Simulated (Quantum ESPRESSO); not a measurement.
# BaO: field gradients at the nuclei

```
BaO
1.0
    3.81863     0.00000     0.00000
   -1.90932     3.30703     0.00000
    0.00000     0.00000     6.65420
Ba O
2 2
Direct
  0.33333   0.66667   0.25000
  0.66667   0.33333   0.75000
  0.00000   0.00000   0.50000
  0.00000   0.00000   0.00000
```
Geometry: a computed entry of the Materials Project; it was not checked against measured cells. It is BaO in P6₃/mmc; whether this form has been observed was not checked. Stability against distortions was not tested.

Convention: |Vzz| is the largest principal value, η_Q = (Vxx − Vyy)/Vzz, |C_Q| = |eQVzz/h|. Cores are frozen. Ba had no test against all-electron runs. Spin–orbit coupling is left out, a limit on Ba.

Quadrupole moments taken as inputs (sizes, barn, from the tables of PySCF and pymatgen): ¹³⁷Ba 0.245, ¹⁷O 0.0256.

Task: What do the calculations give at each independent site (field gradients by the PAW reconstruction of the field gradient on a scalar-relativistic PBE ground state (a modified build of Quantum ESPRESSO, JTH datasets), 22.5 Ha, k-mesh 7×7×4 through Γ)?

Result: 
| site | site symmetry | Vzz (a.u.) | η_Q | ∣C_Q∣ (MHz) |
|---|---|---|---|---|
| Ba (atoms 1, 2) | -6m2 | -1.206 | 0.00 | 69.4 (¹³⁷Ba) |
| O (atoms 3, 4) | -3m | under 0.02 | – | under 0.12 (¹⁷O) |
